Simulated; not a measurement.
Some atoms of an NVE trajectory of composition Al13Cu3, cell Al52Cu12, brought to this temperature after a much hotter stage [in the run: it was liquid; mean temperature 930 K (target 890 K); density 3.31 g/cm³]; time step 2.0 fs, velocity Verlet. These are PBEsol (plane waves, PAW) values and carry that method's errors. On the run's last frame a denser k-mesh moved the forces by 0.075 eV/Å rms, the static pressure by 0.11 GPa and the free energy by 17 meV/atom, which is about how far such values are converged.

```
atom  mass (u)                  x y z (Å)                       v (Å/fs)                 F (eV/Å)
----  --------  -------------------------  -----------------------------  -----------------------
Al8     26.982    7.81890 4.35785 8.05085     0.007598 0.006879 0.003734   -0.2890 -1.5582 0.2134
Al14    26.982    2.64728 3.81695 3.80490    -0.001588 0.006364 0.004832     0.7335 0.4631 0.5137
Al16    26.982    0.80292 0.26892 7.86691  -0.007450 -0.010930 -0.000854   0.0928 -0.3931 -0.0983
Al39    26.982  -1.21548 1.46371 -1.08629    0.003677 -0.007491 0.009546    0.1482 0.1360 -0.6903
Al51    26.982   3.13124 8.92389 -0.83157   -0.001334 0.005966 -0.001706    -0.5985 0.1524 1.9135
Cu64    63.546    5.92927 8.41270 6.38319   0.001213 -0.000160 -0.007275  -0.8208 -0.3118 -0.9509
```

### Question
Give their positions one step later.

### Answer
x' = x + vΔt + FΔt²/(2m), with 1 eV/(Å·u) = 0.0096485 Å/fs².
| atom | x' y' z' (Å) |
|---|---|
| Al8 | 7.83389 4.37049 8.05847 |
| Al14 | 2.64463 3.83001 3.81493 |
| Al16 | 0.78808 0.24678 7.86514 |
| Al39 | -1.20802 1.44883 -1.06769 |
| Al51 | 3.12814 8.93593 -0.83362 |
| Cu64 | 5.93145 8.41229 6.36835 |
